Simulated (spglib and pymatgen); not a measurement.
# Tm₂Ni₁₂As₇: a form to analyse

This cell was written in a non-standard basis with a shifted origin.

```yaml
crystal:
  lattice:
    - [5.15237, -8.50317, 1.20514]
    - [0.42790, -1.87921, -3.24873]
    - [4.49031, 7.26779, -3.61258]
  atoms:
    - { symbol: As, position: [0.87944, 0.50880, 0.01674] }
    - { symbol: As, position: [0.29424, 0.59400, 0.13604] }
    - { symbol: As, position: [0.10684, 0.78140, 0.43024] }
    - { symbol: As, position: [0.70774, 0.68050, 0.32214] }
    - { symbol: As, position: [0.40234, 0.98590, 0.84504] }
    - { symbol: As, position: [0.58844, 0.29980, 0.61764] }
    - { symbol: As, position: [0.99651, 0.39173, 0.72797] }
    - { symbol: Ni, position: [0.04694, 0.84130, 0.15534] }
    - { symbol: Ni, position: [0.61764, 0.77060, 0.78714] }
    - { symbol: Ni, position: [0.93734, 0.45090, 0.28994] }
    - { symbol: Ni, position: [0.12434, 0.26390, 0.00774] }
    - { symbol: Ni, position: [0.20684, 0.68140, 0.84384] }
    - { symbol: Ni, position: [0.90204, 0.98620, 0.51764] }
    - { symbol: Ni, position: [0.14844, 0.23980, 0.60014] }
    - { symbol: Ni, position: [0.43454, 0.95370, 0.10684] }
    - { symbol: Ni, position: [0.37344, 0.51480, 0.67754] }
    - { symbol: Ni, position: [0.71674, 0.67150, 0.57604] }
    - { symbol: Ni, position: [0.88064, 0.00760, 0.82244] }
    - { symbol: Ni, position: [0.56914, 0.31910, 0.35104] }
    - { symbol: Tm, position: [0.66317, 0.22507, 0.06130] }
    - { symbol: Tm, position: [0.32984, 0.05840, 0.39464] }
```

### Question
What is the symmetry of this crystal? Give space group, standard cell and sites.

### Answer
Hexagonal, point group -6, Pearson symbol hP21; the primitive cell holds 21 atoms. Sites, in one of the equivalent choices of origin:

Space group P-6 (No. 174); a = b = 9.2755 Å, c = 3.7774 Å, α = β = 90.00°, γ = 120.00°

```json
[
 {"atom": "Tm", "site": "1a", "symmetry": "-6..", "x": "0.0000", "y": "0.0000", "z": "0.0000"},
 {"atom": "Tm", "site": "1d", "symmetry": "-6..", "x": "0.3333", "y": "0.6667", "z": "0.5000"},
 {"atom": "Ni", "site": "3j", "symmetry": "m..", "x": "0.3869", "y": "0.2055", "z": "0.0000"},
 {"atom": "Ni", "site": "3k", "symmetry": "m..", "x": "0.2393", "y": "0.2829", "z": "0.5000"},
 {"atom": "Ni", "site": "3j", "symmetry": "m..", "x": "0.1047", "y": "0.3925", "z": "0.0000"},
 {"atom": "Ni", "site": "3k", "symmetry": "m..", "x": "0.5508", "y": "0.1230", "z": "0.5000"},
 {"atom": "As", "site": "1e", "symmetry": "-6..", "x": "0.6667", "y": "0.3333", "z": "0.0000"},
 {"atom": "As", "site": "3k", "symmetry": "m..", "x": "0.2586", "y": "0.0356", "z": "0.5000"},
 {"atom": "As", "site": "3j", "symmetry": "m..", "x": "0.0725", "y": "0.6221", "z": "0.0000"}
]
```

The structure is the DFT-relaxed one (GGA, GGA+U or r2SCAN) of Materials Project entry mp-972759. (spglib and pymatgen; tolerance 0.01 Å.)
